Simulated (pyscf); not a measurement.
PySCF, gas phase, ωB97X-D3(BJ)/def2-SVP geometries.

Problem. For the elementary gas-phase step HO–Ti(OH)(OH)–O–SiH₃ (SMILES [OH][Ti]([OH])([OH])[O][SiH3]) + HF (SMILES F) -> HO–SiH₃ (SMILES O[SiH3]) + HO–Ti(OH)(OH)–F (SMILES [OH][Ti]([OH])([OH])[F]) (singlet surface; O–Ti, F–H broken, H–O, F–Ti formed), what barrier and reaction energy does ωB97M-D3(BJ)/def2-TZVP give, measured from the separated reactants?

Solution. ΔE‡ = -9.4 kJ/mol, ΔE = -32.5 kJ/mol. Zero-point energy shifts the barrier by +4.4 kJ/mol. It is a four-centre exchange, with an imaginary mode of 502i cm⁻¹. On the reactant side the descent ends in a bound adduct, 38.8 kJ/mol under the separated species and 26.1 kJ/mol under the saddle at ωB97X-D3(BJ)/def2-TZVP. On the product side the descent ends in an adduct with a O–Si, O–Ti contact (not fully relaxed), 40.8 kJ/mol under the separated species and 52.4 kJ/mol under the saddle at ωB97X-D3(BJ)/def2-TZVP. At ωB97M-D3(BJ) the saddle lies under the separated reactants, which points to a path from their complex (located at ωB97X-D3(BJ) alone). What is counted as broken (O–Ti) persists as a longer contact in the product adduct; parting that adduct is a step of its own. One saddle was located; it need not be the lowest between these sides.
